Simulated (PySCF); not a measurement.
Gas-phase reaction: TaCl₅ + H + N → TaCl₃NH + Cl₂

Computed with PySCF (xtb for GFN2) and rigid-rotor harmonic-oscillator thermochemistry at 1 bar. † marks an energy on the PBE0/def2-TZVP geometry and frequencies; other levels use their own. MP2 and CCSD(T) freeze the core. Open shells (unrestricted): H (multiplicity 2), N (multiplicity 4); the rest are closed-shell singlets. GFN2 has no spin-polarisation term. Ta: scalar-relativistic def2 core potential, no spin-orbit coupling. TaCl₃NH: computed as isolated molecules; such fragments, hydroxides, amides, oligomers or adducts are transient or little studied in the gas. MP2 isn't extrapolated to the basis-set limit. CCSD(T) isn't extrapolated to the basis-set limit.

```json
[
 {"level": "BLYP/def2-TZVP†", "ΔH°(298 K), kJ": "-460"},
 {"level": "CCSD(T)/def2-SVP†", "ΔH°(298 K), kJ": "(withheld)"},
 {"level": "GFN2-xTB", "ΔH°(298 K), kJ": "-725"},
 {"level": "HF/def2-TZVP†", "ΔH°(298 K), kJ": "(withheld)"},
 {"level": "M06-2X/def2-TZVP†", "ΔH°(298 K), kJ": "-419"},
 {"level": "MP2/def2-TZVPP†", "ΔH°(298 K), kJ": "-404"},
 {"level": "PBE/def2-TZVP†", "ΔH°(298 K), kJ": "(withheld)"},
 {"level": "PBE0/def2-TZVP", "ΔH°(298 K), kJ": "-414"},
 {"level": "LDA/def2-TZVP†", "ΔH°(298 K), kJ": "-520"},
 {"level": "ωB97M-V/def2-TZVP†", "ΔH°(298 K), kJ": "(withheld)"}
]
```

Task: Fill in the missing entries.

Result: 
- CCSD(T)/def2-SVP†, ΔH°(298 K), kJ: -340
- HF/def2-TZVP†, ΔH°(298 K), kJ: -112
- PBE/def2-TZVP†, ΔH°(298 K), kJ: -455
- ωB97M-V/def2-TZVP†, ΔH°(298 K), kJ: -419
